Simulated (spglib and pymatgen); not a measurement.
NiAgO2: one structure

This cell was written in a non-standard basis with a shifted origin.

```cif
data_Ag2Ni2O4
_chemical_formula_sum 'Ag2 Ni2 O4'
_space_group_name_H-M_alt 'P 1'
_space_group_IT_number 1
_cell_length_a 2.99916
_cell_length_b 12.67507
_cell_length_c 12.67507
_cell_angle_alpha 166.411
_cell_angle_beta 103.687
_cell_angle_gamma 83.206
loop_
_space_group_symop_operation_xyz
  'x, y, z'
loop_
_atom_site_label
_atom_site_type_symbol
_atom_site_fract_x
_atom_site_fract_y
_atom_site_fract_z
_atom_site_occupancy
Ag1 Ag 0.62495 0.47430 0.79955 1
Ag2 Ag 0.79162 0.80764 0.63289 1
Ni1 Ni 0.20828 0.14097 0.71622 1
Ni2 Ni 0.70828 0.14097 0.21622 1
O1 O 0.79301 0.47430 0.96761 1
O2 O 0.62356 0.80764 0.46483 1
O3 O 0.95968 0.80764 0.80095 1
O4 O 0.45689 0.47430 0.63149 1
```

Q: Find the space group, the conventional cell and the occupied Wyckoff positions.

A: Hexagonal, point group 6/mmm, Pearson symbol hP8; the primitive cell holds 8 atoms. Sites, in one of the equivalent choices of origin:

Space group P6₃/mmc (No. 194); a = b = 2.9992 Å, c = 12.3151 Å, α = β = 90.00°, γ = 120.00°

```tsv
atom	site	symmetry	x	y	z
Ni	2a	-3m.	0.0000	0.0000	0.0000
Ag	2c	-6m2	0.3333	0.6667	0.2500
O	4f	3m.	0.3333	0.6667	0.0819
```

The structure is the DFT-relaxed one (GGA, GGA+U or r2SCAN) of Materials Project entry mp-19284. (spglib and pymatgen; tolerance 0.01 Å.)
